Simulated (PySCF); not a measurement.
Gas-phase reaction: 3 SnF₄ + SnH₄ ⇌ 4 SnHF₃

Computed with PySCF (xtb for GFN2) and rigid-rotor harmonic-oscillator thermochemistry at 1 bar. † marks an energy on the PBE0/def2-TZVP geometry and frequencies; other levels use their own. MP2 freezes the core. All species are closed-shell singlets. Sn: scalar-relativistic def2 core potential, no spin-orbit coupling. SnHF₃: computed as isolated molecules; such fragments, hydroxides, amides, oligomers or adducts are transient or little studied in the gas. MP2 isn't extrapolated to the basis-set limit.

```
level               ΔH°(298 K), kJ
------------------  --------------
GFN2-xTB                         ?
HF/def2-TZVP†                    ?
MP2/def2-TZVPP†                  ?
PBE/def2-SVP                   -97
PBE/def2-TZVP†                -102
PBE0/def2-QZVP†               -101
PBE0/def2-SVP†                -107
ωB97M-V/def2-TZVP†               ?
```

### Question
Some entries are withheld; supply them.

### Answer

- GFN2-xTB, ΔH°(298 K), kJ: -164
- HF/def2-TZVP†, ΔH°(298 K), kJ: -101
- MP2/def2-TZVPP†, ΔH°(298 K), kJ: -94
- ωB97M-V/def2-TZVP†, ΔH°(298 K), kJ: -102
